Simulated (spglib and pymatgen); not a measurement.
Cs$_{2}$NaYbCl$_{6}$: one structure

```
Cs2NaYbCl6
1.0
    0.00000     5.46909     5.46909
    5.46909     0.00000     5.46909
    5.46909     5.46909     0.00000
Cs Na Yb Cl
2 1 1 6
Direct
  0.25000   0.25000   0.25000
  0.75000   0.75000   0.75000
  0.50000   0.50000   0.50000
  0.00000   0.00000   0.00000
  0.75391   0.24609   0.75391
  0.24609   0.75391   0.24609
  0.75391   0.24609   0.24609
  0.24609   0.75391   0.75391
  0.75391   0.75391   0.24609
  0.24609   0.24609   0.75391
```

Question: Give the reciprocal lattice vectors (with 2π) and the volume of the Brillouin zone.

Answer: rows in 1/Å:
```
-0.5744   0.5744   0.5744
 0.5744  -0.5744   0.5744
 0.5744   0.5744  -0.5744
```

Zone volume 0.7582 Å⁻³.

Question: Reduce the Γ-centred 4×4×4 Monkhorst–Pack mesh by symmetry and time reversal: how many points are left?

Answer: 8 of 64.

The structure is the DFT-relaxed one (GGA, GGA+U or r2SCAN) of Materials Project entry mp-567172. (spglib and pymatgen; tolerance 0.01 Å.)
